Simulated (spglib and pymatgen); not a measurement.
```cif
data_Br4Cl2Rb6
_chemical_formula_sum 'Rb6 Br4 Cl2'
_space_group_name_H-M_alt 'I4/mmm'
_space_group_IT_number 139
_space_group_name_Hall '-I 4 2'
_cell_length_a 4.83488
_cell_length_b 4.83488
_cell_length_c 20.46591
_cell_angle_alpha 90.000
_cell_angle_beta 90.000
_cell_angle_gamma 90.000
loop_
_atom_site_label
_atom_site_type_symbol
_atom_site_symmetry_multiplicity
_atom_site_Wyckoff_symbol
_atom_site_fract_x
_atom_site_fract_y
_atom_site_fract_z
_atom_site_occupancy
Rb1 Rb 4 e 0.00000 0.00000 0.33636 1
Rb2 Rb 2 a 0.00000 0.00000 0.00000 1
Br1 Br 4 e 0.00000 0.00000 0.16690 1
Cl1 Cl 2 b 0.00000 0.00000 0.50000 1
```

Task: List the strongest reflections for Mo Kα radiation (λ = 0.71073 Å).

Result: Simulated powder pattern, Mo Kα, λ = 0.71073 Å (kinematic, ideal powder, no thermal factors, no anomalous dispersion; the 30 strongest lines at most, above 1 %, up to 2θ = 45°):

```json
[
 {"2θ (°)": "3.98", "d (Å)": "10.233", "I/Imax (%)": "3.8", "hkl": "(002)"},
 {"2θ (°)": "8.66", "d (Å)": "4.705", "I/Imax (%)": "3.4", "hkl": "(101)"},
 {"2θ (°)": "10.34", "d (Å)": "3.945", "I/Imax (%)": "4.2", "hkl": "(103)"},
 {"2θ (°)": "11.93", "d (Å)": "3.419", "I/Imax (%)": "100", "hkl": "(110)"},
 {"2θ (°)": "11.96", "d (Å)": "3.411", "I/Imax (%)": "49", "hkl": "(006)"},
 {"2θ (°)": "13.06", "d (Å)": "3.124", "I/Imax (%)": "2.8", "hkl": "(105)"},
 {"2θ (°)": "16.91", "d (Å)": "2.417", "I/Imax (%)": "40", "hkl": "(200)"},
 {"2θ (°)": "16.93", "d (Å)": "2.415", "I/Imax (%)": "80", "hkl": "(116)"},
 {"2θ (°)": "20.76", "d (Å)": "1.972", "I/Imax (%)": "45", "hkl": "(206)"},
 {"2θ (°)": "24.00", "d (Å)": "1.709", "I/Imax (%)": "15", "hkl": "(220)"},
 {"2θ (°)": "24.05", "d (Å)": "1.705", "I/Imax (%)": "7.3", "hkl": "(0 0 12)"},
 {"2θ (°)": "26.88", "d (Å)": "1.529", "I/Imax (%)": "21", "hkl": "(310)"},
 {"2θ (°)": "26.89", "d (Å)": "1.528", "I/Imax (%)": "21", "hkl": "(226)"},
 {"2θ (°)": "26.93", "d (Å)": "1.526", "I/Imax (%)": "21", "hkl": "(1 1 12)"},
 {"2θ (°)": "29.51", "d (Å)": "1.395", "I/Imax (%)": "32", "hkl": "(316)"},
 {"2θ (°)": "29.55", "d (Å)": "1.394", "I/Imax (%)": "16", "hkl": "(2 0 12)"},
 {"2θ (°)": "34.20", "d (Å)": "1.209", "I/Imax (%)": "5.0", "hkl": "(400)"},
 {"2θ (°)": "34.24", "d (Å)": "1.207", "I/Imax (%)": "9.8", "hkl": "(2 2 12)"},
 {"2θ (°)": "36.34", "d (Å)": "1.140", "I/Imax (%)": "4.1", "hkl": "(330)"},
 {"2θ (°)": "36.35", "d (Å)": "1.139", "I/Imax (%)": "8.2", "hkl": "(406)"},
 {"2θ (°)": "36.38", "d (Å)": "1.138", "I/Imax (%)": "16", "hkl": "(3 1 12)"},
 {"2θ (°)": "38.38", "d (Å)": "1.081", "I/Imax (%)": "6.9", "hkl": "(420)"},
 {"2θ (°)": "38.39", "d (Å)": "1.081", "I/Imax (%)": "6.9", "hkl": "(336)"},
 {"2θ (°)": "38.46", "d (Å)": "1.079", "I/Imax (%)": "6.5", "hkl": "(1 1 18)"},
 {"2θ (°)": "40.34", "d (Å)": "1.031", "I/Imax (%)": "12", "hkl": "(426)"},
 {"2θ (°)": "40.41", "d (Å)": "1.029", "I/Imax (%)": "5.5", "hkl": "(2 0 18)"},
 {"2θ (°)": "42.24", "d (Å)": "0.986", "I/Imax (%)": "4.9", "hkl": "(4 0 12)"},
 {"2θ (°)": "44.02", "d (Å)": "0.948", "I/Imax (%)": "4.3", "hkl": "(510)"},
 {"2θ (°)": "44.05", "d (Å)": "0.948", "I/Imax (%)": "4.2", "hkl": "(3 3 12)"},
 {"2θ (°)": "44.09", "d (Å)": "0.947", "I/Imax (%)": "4.1", "hkl": "(2 2 18)"}
]
```

Coordinates from mp-1219643 of the Materials Project (computed, not measured). Worked out with spglib and pymatgen to 0.01 Å.
